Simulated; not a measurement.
A self-consistent single point of Be (P-3m1, 2 atoms in the cell) with the unnamed code.

Method: PBE (plane waves, PAW; the unnamed code).

```
CELL_PARAMETERS angstrom
      1.13928    -1.97328     0.00000
      1.13928     1.97328     0.00000
      0.00000     0.00000     3.56210
ATOMIC_POSITIONS crystal
  Be 0.33333 0.66667 0.26404
  Be 0.66667 0.33333 0.75000
```

Reference input (self-consistent single point, DFT, PBE, plane waves, default PAW files): basis.ecutwfc = 420 eV; kpoints.mp_grid.grid = 16 16 9; hamiltonian.xc = pbe; hamiltonian.pseudopotentials = {kind: paw} (the program's default PAW files); scf.occupations.method = fermi_dirac; scf.occupations.width = 0.1 eV. This run's input differs from it in these lines:

Input for the unnamed code:
```diff
@@ -12,3 +12,3 @@
 kpoints:
-  mp_grid: { grid: [16, 16, 9] }
+  mp_grid: { grid: [39, 39, 22] }
 hamiltonian:
@@ -17,3 +17,3 @@
 scf:
-  occupations: { method: fermi_dirac, width: 0.1 eV }
+  occupations: { method: fermi_dirac, width: 0.05 eV }
 output:
```

The program printed (abridged):

```
SCF iter   1: F=—  HF=-185.516955 eV  |F-HF|=—  |Δ(HF+E_count)|=         —  Δρ=1.15e-3  dr2=1.48e-4  ethr=1.77e-3  ⟨swp⟩=5.5  Hψ=163883  notcnv=0
all-band conjugate gradients solve this SCF's bands
preconditioner: auto → none
SCF iter   2: F=—  HF=-185.516996 eV  |F-HF|=—  |Δ(HF+E_count)|=   4.14e-5  Δρ=7.17e-4  dr2=5.88e-5  ethr=3.69e-6  ⟨swp⟩=1.3  Hψ=43401  notcnv=0
SCF iter   3: F=—  HF=-185.516975 eV  |F-HF|=—  |Δ(HF+E_count)|=   2.08e-5  Δρ=2.97e-5  dr2=1.91e-7  ethr=1.47e-6  ⟨swp⟩=1.0  Hψ=18204  notcnv=0
SCF iter   4: F=—  HF=-185.516975 eV  |F-HF|=—  |Δ(HF+E_count)|=   3.64e-7  Δρ=1.76e-5  dr2=1.36e-7  ethr=4.77e-9  ⟨swp⟩=2.2  Hψ=23512  notcnv=0
iter 5 did not close the SCF: its close was put off for the readings that it lacked (scf_convergence_deferred on its scf_iter line)
SCF iter   5: F=-185.516975 eV  HF=-185.516975 eV  |F-HF|=2.75e-11  |Δ(HF+E_count)|=   5.25e-8  Δρ=1.53e-6  dr2=2.89e-10  ethr=3.39e-9  ⟨swp⟩=1.7  Hψ=21111  notcnv=0
SCF iter   6: F=-185.516975 eV  HF=-185.516975 eV  |F-HF|=2.13e-12  |Δ(HF+E_count)|=  7.05e-12  Δρ=1.93e-7  dr2=2.29e-12  ethr=7.23e-12  ⟨swp⟩=1.1  Hψ=48005  notcnv=0
SCF 1 converged in 6 iterations: F = -185.516975 eV  dr2 = 2.29e-12
Free energy (F): -185.516975 eV
Internal energy: -185.515570 eV  (E = F + TS)
E sigma→0 (E₀):  -185.516272 eV
Entropy (-TS):   -0.001405 eV (-0.702 meV/atom)
Fermi energy:    8.044772 eV
--- Forces (eV/Å), atoms counted from 1 ---
  atom   1  Be    -0.00000000     0.00000000    -0.39290603
  atom   2  Be     0.00000000    -0.00000000     0.39290603
--- Stress (GPa, compression-positive) ---
       -2.205672      -0.000000      -0.000000
       -0.000000      -2.205672      -0.000000
       -0.000000      -0.000000       0.713789
  P = ⅓ Tr σ = -1.2325 GPa (-12.325 kbar)
  The stress holds the Pulay correction. Without it, at fixed plane waves, as pw.x and ABINIT print it: P = -1.2757 GPa
```

The run converged in 6 iterations. Against the reference run the free energy goes up by 3.0 meV/atom, the pressure stays near -1.23 GPa while the zz stress (positive for compression) goes from -0.04 to 0.71 GPa and the largest force moves little (0.392 to 0.393 eV/Å).

The starting cell has typed, rounded lattice constants, without a prior relaxation at this level. Its lattice was rescaled by up to half a per cent. One atom was moved a little off its site on purpose. The unnamed code's pressure includes its estimate of the finite-basis (Pulay) stress.
